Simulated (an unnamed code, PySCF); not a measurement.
Molecule: AlH$_{2}$ (charge 0, doublet). 
Geometry from a B3LYP-D3(BJ)/def2-TZVP (unnamed code) optimisation:
```
Al
H 1 1.5996
H 1 1.5996 2 117.93
```
Charge 0, spin multiplicity 2.

Total electronic energies in hartree. Correlated levels leave the core frozen unless marked. UHF or UKS for open shells. Spin-orbit coupling is left out. Non-relativistic. CBS(X,Y): correlation extrapolated as X^-3; Hartree-Fock from the larger set (for Q and 5 zeta extrapolated as (X+1)exp(-9√X)). The bracket is a focal-point correction in the basis named.

```json
[
 {"level": "HSE06/def2-TZVPD", "program": "unnamed code", "energy (Eh)": "-243.43882"},
 {"level": "MP2/def2-TZVPP", "program": "unnamed code", "energy (Eh)": "-243.10108"},
 {"level": "RI-MP2/cc-pV(T+d)Z", "program": "unnamed code", "energy (Eh)": "-243.10549"},
 {"level": "RI-MP2/def2-QZVPPD", "program": "unnamed code", "energy (Eh)": "-243.11319"},
 {"level": "SCS-MP2/aug-cc-pV(T+d)Z", "program": "unnamed code", "energy (Eh)": "-243.11698"},
 {"level": "CCSD/CBS(cc-pV(T+d)Z,cc-pV(Q+d)Z)", "program": "unnamed code", "energy (Eh)": "-243.1326"},
 {"level": "CCSD(T)/cc-pVDZ", "program": "PySCF", "energy (Eh)": "-243.10201"},
 {"level": "RI-MP2/CBS(cc-pV(T+d)Z,cc-pV(Q+d)Z)+[CCSD(T)-MP2]/cc-pV(D+d)Z", "program": "unnamed code", "energy (Eh)": "-243.1364"},
 {"level": "CCSD(T)/CBS(cc-pV(Q+d)Z,cc-pV(5+d)Z)", "program": "unnamed code", "energy (Eh)": "-243.1345"}
]
```

Totals of different functionals don't rank their quality; only differences between species are comparable.
